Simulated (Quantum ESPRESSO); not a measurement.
Input and output of a self-consistent single point for Na2S (I4mm, 3 atoms in the cell) (Quantum ESPRESSO).

Method of the run: PBE, PseudoDojo standard norm-conserving (PBE) pseudopotentials (plane waves; Quantum ESPRESSO).

```yaml
crystal:
  lattice:
    - [0.00000, 3.26019, 3.26019]
    - [3.26019, 0.00000, 3.26019]
    - [3.26019, 3.26019, 0.00000]
  atoms:
    - { symbol: Na, position: [0.25000, 0.25000, 0.25000] }
    - { symbol: Na, position: [0.75000, 0.75000, 0.75000] }
    - { symbol: S, position: [0.00767, 0.00767, 0.99233] }
```

Reference input (self-consistent single point, DFT, PBE, plane waves, PseudoDojo standard norm-conserving (PBE) pseudopotentials): ecutwfc = 90 Ry; occupations = smearing; smearing = fd; degauss = 0.00147 Ry; potentials = {Na: Na.upf, S: S.upf}; K_POINTS = automatic 3 3 3 0 0 0; conv_thr = 1e-11 Ry. This run's input differs from it in these lines:

```diff
@@ -28,3 +28,3 @@
 K_POINTS {automatic}
-3 3 3  0 0 0
+9 9 9  0 0 0
 CELL_PARAMETERS {angstrom}
```

The program printed (abridged):

```
     Self-consistent Calculation

     iteration #  1     ecut=    90.00 Ry     beta= 0.70

     Threshold (ethr) on eigenvalues was too large:
     Diagonalizing with lowered threshold

     total energy              =    -205.02726261 Ry
     estimated scf accuracy    <       0.20515259 Ry

     iteration #  2     ecut=    90.00 Ry     beta= 0.70

     total energy              =    -205.08196086 Ry
     estimated scf accuracy    <       0.09690476 Ry

     iteration #  3     ecut=    90.00 Ry     beta= 0.70

     total energy              =    -205.10110768 Ry
     estimated scf accuracy    <       0.00107998 Ry

   [... 6 blocks of this kind left out ...]

     iteration # 10     ecut=    90.00 Ry     beta= 0.70

     total energy              =    -205.10121207 Ry
     estimated scf accuracy    <          9.2E-11 Ry

     iteration # 11     ecut=    90.00 Ry     beta= 0.70
     End of self-consistent calculation

     the Fermi energy is     2.5105 ev

!    total energy              =    -205.10121207 Ry
     estimated scf accuracy    <          1.2E-12 Ry
     smearing contrib. (-TS)   =      -0.00000000 Ry
     internal energy E=F+TS    =    -205.10121207 Ry

     convergence has been achieved in  11 iterations

     Forces acting on atoms (cartesian axes, Ry/au):

     atom    1 type  1   force =     0.00000000   -0.00000000    0.00287327
     atom    2 type  1   force =     0.00000000   -0.00000000    0.00287327
     atom    3 type  2   force =     0.00000000    0.00000000   -0.00574653

     Total force =     0.007038     Total SCF correction =     0.000000

          total   stress  (Ry/bohr**3)                   (kbar)     P=        7.03
   0.00004841   0.00000000   0.00000000            7.12        0.00        0.00
   0.00000000   0.00004841  -0.00000000            0.00        7.12       -0.00
   0.00000000  -0.00000000   0.00004645            0.00       -0.00        6.83

   JOB DONE.
```

The run converged in 11 iterations. Against the reference run the free energy drops by 9.7 meV/atom, the pressure moves little (0.77 to 0.70 GPa), the largest force moves little (0.147 to 0.148 eV/Å) and the gap on the mesh goes from 2.501 to 2.514 eV.

The starting cell has typed, rounded lattice constants, without a prior relaxation at this level. Its lattice was rescaled by up to half a per cent. One atom was moved a little off its site on purpose.

Cost on one core of a shared machine: roughly 2 min.
